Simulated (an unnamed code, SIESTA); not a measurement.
An unnamed-code input for a self-consistent single point of LaPdO4 (P1, 6 atoms in the cell) (DFT, PBEsol with spin-orbit coupling, plane waves, PAW files made with PBE):

Input for the unnamed code:
```yaml
# LaPdO4
crystal:
  lattice:
    - [1.928840, 1.113616, 6.004267]
    - [-1.928840, 1.113616, 6.004267]
    - [0.000000, -2.227233, 6.004267]
  atoms:
    - { symbol: La, position: [-0.000044, -0.001079, -0.001911] }
    - { symbol: Pd, position: [0.479872, 0.520275, 0.505745] }
    - { symbol: O, position: [0.599295, 0.623707, 0.609760] }
    - { symbol: O, position: [0.404346, 0.372978, 0.391044] }
    - { symbol: O, position: [0.142752, 0.174422, 0.146031] }
    - { symbol: O, position: [0.873778, 0.809698, 0.849329] }
basis:
  ecutwfc: 420.0
kpoints:
  mp_grid: { grid: [5, 5, 5] }
hamiltonian:
  xc: pbesol
  pseudopotentials: { paw: { folder: ./paw }, kind: paw_fr }
magnetization:
  noncollinear: true
  spin_orbit: true
scf:
  occupations: { method: gaussian, width: 0.272 }
output:
  forces: true
  eigenvalues: true
  stress: true
```

### Question
Translate this input to SIESTA.

### Answer
One input that does it (others would too):

```
# files in the folder: La.psml Pd.psml O.psml (PseudoDojo PBEsol fully relativistic)
SystemName  LaPdO4
SystemLabel LaPdO4

NumberOfAtoms                6
NumberOfSpecies              3
%block ChemicalSpeciesLabel
  1 57 La
  2 46 Pd
  3 8 O
%endblock ChemicalSpeciesLabel
LatticeConstant              1.0 Ang
%block LatticeVectors
     1.928840000    1.113616000    6.004267000
    -1.928840000    1.113616000    6.004267000
     0.000000000   -2.227233000    6.004267000
%endblock LatticeVectors
AtomicCoordinatesFormat      Bohr
%block AtomicCoordinatesAndAtomicSpecies
     0.003772554    0.005679858   -0.034425039  1
    -0.147268100   -0.023871497   17.086483422  2
    -0.088981236    0.007326470   20.795287795  3
     0.114335712   -0.010026240   13.256794287  3
    -0.115436496    0.052846151    5.255718573  3
     0.233570276   -0.031951050   28.738269838  3
%endblock AtomicCoordinatesAndAtomicSpecies

XC.functional                GGA
XC.authors                   PBEsol
PAO.BasisSize                TZP
PAO.EnergyShift              0.01 Ry
MeshCutoff                   350 Ry
%block kgrid.MonkhorstPack
    5   0   0  0.0
    0   5   0  0.0
    0   0   5  0.0
%endblock kgrid.MonkhorstPack
OccupationFunction           MP
OccupationMPOrder            0
ElectronicTemperature        272.0 meV
Spin                         spin-orbit
%block DM.InitSpin
  1 0.00 0.00 0.00
  2 0.00 0.00 0.00
  3 0.00 0.00 0.00
  4 0.00 0.00 0.00
  5 0.00 0.00 0.00
  6 0.00 0.00 0.00
%endblock DM.InitSpin

MaxSCFIterations             150
SCF.Mixer.Method             Pulay
SCF.Mixer.Weight             0.25
SCF.Mixer.History            6
SCF.DM.Tolerance             1.0E-05
Diag.ParallelOverK           true
WriteForces                  true
```

Basis, cutoffs, solver keys and any potentials are the target program's own. This input uses DFT, GGA PBEsol with spin-orbit coupling, numerical atomic orbitals TZP, PseudoDojo PBEsol fully relativistic norm-conserving potentials (rewritten from UPF to PSML).

The starting cell comes from a database of computed structures (which also holds hypothetical and non-ambient phases and stackings), without a prior relaxation at this level. Its atoms were displaced at random from the sites of space group no. 166.
